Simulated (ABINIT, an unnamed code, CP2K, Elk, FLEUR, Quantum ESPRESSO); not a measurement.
**One structure in several programs: Li₃LaSb₂ (P-3m1, 6 atoms in the cell)**

Self-consistent single point, at a second geometry (lattice scaled by 0.98). First geometry:

```
Li3LaSb2
1.0
    4.72095     0.00000     0.00000
   -2.36047     4.08846     0.00000
    0.00000     0.00000     7.60762
Li La Sb
3 1 2
Direct
  0.00000   0.00000   0.50000
  0.66667   0.33333   0.35706
  0.33333   0.66667   0.64294
  0.00000   0.00000   0.00000
  0.33333   0.66667   0.25864
  0.66667   0.33333   0.74136
```

Shared settings, as the unnamed code writes them: kpoints.mp_grid.grid = 4 4 3; scf.occupations.method = fermi_dirac; scf.occupations.width = 0.0037 Ry. Potentials and cutoffs stand in the table.

```
code                                                                                                              model  ΔF from the first geometry (meV/atom)  pressure (GPa)  largest force (eV/Å)  gap on the mesh (eV)           cutoff
----------------  -----------------------------------------------------------------------------------------------------  -------------------------------------  --------------  --------------------  --------------------  ---------------
Quantum ESPRESSO                                                    LDA (PZ), GBRV 1.5 ultrasoft (LDA) pseudopotentials                                  -34.9           -2.84                 0.112                 0.328            40 Ry
Elk               LDA (PW92), all-electron FP-LAPW, Elk's shipped species files, APW+lo basis with extra local orbitals                                  -35.2               –                     –                     –       rgkmax 7.5
CP2K                               LDA (Pade form), GPW, TZVP-MOLOPT-SR-GTH basis, GTH-PADE potentials (GTH_POTENTIALS)                                  -31.6           -2.41                 0.077                     –      grid 500 Ry
ABINIT                                                                               LDA (PW92), PAW (JTH v2.0 LDA PAW)                                  -34.4           -2.93                 0.120                 0.349            26 Ha
FLEUR                                      LDA (Perdew-Zunger), all-electron FLAPW (FLEUR), scalar-relativistic valence                                  -34.3               –                 0.115                 0.359  Kmax 4.6 1/bohr
unnamed                                                                     LDA (PW92), default PAW files made with PBE                                  -35.0           -2.86                 0.120                 0.363          default
```

Size of the force on each atom (eV/Å): Sizes of forces hide their directions.

```json
[
 {"code": "Quantum ESPRESSO", "Li1": "0.000", "Li2": "0.021", "Li3": "0.021", "La4": "0.000", "Sb5": "0.112", "Sb6": "0.112"},
 {"code": "CP2K", "Li1": "0.000", "Li2": "0.050", "Li3": "0.050", "La4": "0.000", "Sb5": "0.077", "Sb6": "0.077"},
 {"code": "ABINIT", "Li1": "0.000", "Li2": "0.020", "Li3": "0.020", "La4": "0.000", "Sb5": "0.120", "Sb6": "0.120"},
 {"code": "FLEUR", "Li1": "0.000", "Li2": "0.022", "Li3": "0.022", "La4": "0.000", "Sb5": "0.115", "Sb6": "0.115"},
 {"code": "unnamed code", "Li1": "0.000", "Li2": "0.019", "Li3": "0.019", "La4": "0.000", "Sb5": "0.120", "Sb6": "0.120"}
]
```

A dash marks a value that a program does not give, or that is left out as unsure.

No gap is tabulated for Elk and CP2K: it is not read from that output, or partly filled or unconverged empty levels leave it unsure.

Gaps are read on the mesh.

On the unnamed code's run: spin-orbit coupling is off.

The spread over the programs that give each value: ΔF from the first geometry within 3.6 meV/atom; pressure within 0.52 GPa; largest force within 0.043 eV/Å; gap on the mesh within 0.035 eV.

CP2K uses small atom-centred bases, whose incompleteness enters pressures, forces and empty levels differently from a plane-wave cutoff. Elk and FLEUR treat all electrons, but the usual bases taken here (sphere radii, linearisation, local orbitals, empty states) were not tested for convergence, so the values are no reference for the others. The unnamed code's pressure is given at a fixed set of plane waves, as the other plane-wave codes print theirs. The same LDA comes in different parametrisations, which differ slightly.

The starting cell comes from a database of computed structures (which also holds hypothetical and non-ambient phases and stackings), without a prior relaxation at this level. Its lattice was rescaled by a random factor within 2.5 % of one. For this run, on top of that: lattice scaled by 0.98.

Keys are those of the unnamed code.
